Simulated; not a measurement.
Process, species as SMILES: CCC[C@H](C)O -> CCC[C@H](C)[O] + H atom (the H-O bond at the site shown breaks; other sites are not compared here)
Structures are relaxed separately at B3LYP-D3(BJ)/def2-TZVP, one conformer each, not searched for the lowest. Frequencies are from the program.
Geometry of the first species:
```xyz
18

C     -2.7078    -0.6533    -0.4154
C     -1.5179     0.0262     0.2558
C     -0.2222    -0.1456    -0.5323
C      0.9870     0.5091     0.1175
C      2.2368     0.4064    -0.7456
O      1.1832    -0.1391     1.3803
H     -2.5390    -1.7282    -0.5173
H     -3.6239    -0.5148     0.1617
H     -2.8814    -0.2510    -1.4169
H     -1.3770    -0.3749     1.2610
H     -1.7252     1.0950     0.3754
H     -0.3435     0.2752    -1.5357
H     -0.0050    -1.2114    -0.6603
H      0.7579     1.5707     0.2909
H      3.0943     0.8693    -0.2502
H      2.0930     0.9136    -1.7019
H      2.4782    -0.6406    -0.9389
H      1.9499     0.2533     1.8107
```
Charge 0, spin multiplicity 1.

Quantity: bond dissociation energy (enthalpy at 298 K, with B3LYP-D3(BJ) rigid-rotor harmonic-oscillator terms), in eV. Correlated levels leave the core frozen unless marked. UHF or UKS for open shells. No spin-orbit coupling. Non-relativistic unless marked X2C. CBS marks a two-point X^-3 extrapolation of the correlation energy; Hartree-Fock from the larger set. The bracket is a focal-point correction in the basis named.

| level | program | bond dissociation energy (eV) |
|---|---|---|
| HF/cc-pVDZ | unnamed code | 2.99 |
| HF/cc-pVTZ | unnamed code | 3.06 |
| PBE-D3(BJ)/def2-TZVPD | unnamed code + dftd3 | 4.29 |
| r2SCAN/def2-TZVPD | unnamed code | 4.25 |
| B3LYP/def2-TZVPD | unnamed code | 4.32 |
| PBE0/STO-3G | unnamed code | 4.37 |
| PBE0/def2-SVP | unnamed code | 4.23 |

### Question
Predict the RI-MP2/CBS(cc-pVTZ,cc-pVQZ)+[CCSD(T)-MP2]/cc-pVTZ result.

### Answer
4.65 eV, so PBE0/def2-SVP differs from it by -0.42 eV.
